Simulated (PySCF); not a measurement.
Gas-phase reaction: 3 BF2OH + B3O3H3 → 3 O + 3 BOF + 3 BH2F

Computed with PySCF and rigid-rotor harmonic-oscillator thermochemistry at 1 bar. † marks an energy on the PBE0/def2-TZVP geometry and frequencies; other levels use their own. MP2 freezes the core. Open shells (unrestricted): O (multiplicity 3); the rest are closed-shell singlets. Spin-orbit splitting is ignored; it lowers the true energy and changes the entropy of O. BF2OH, BH2F: computed as isolated molecules; such fragments, hydroxides, amides, oligomers or adducts are transient or little studied in the gas. MP2 isn't extrapolated to the basis-set limit.

| level | ΔH°(298 K), kJ |
|---|---|
| M06-2X/def2-TZVP† | 2571 |
| MP2/def2-SVP† | (withheld) |
| PBE/def2-SVP | 2614 |
| PBE0/def2-TZVP | 2510 |
| ωB97M-V/def2-TZVP† | (withheld) |

Problem. Some entries are withheld; supply them.

Solution. 
- MP2/def2-SVP†, ΔH°(298 K), kJ: 2486
- ωB97M-V/def2-TZVP†, ΔH°(298 K), kJ: 2522
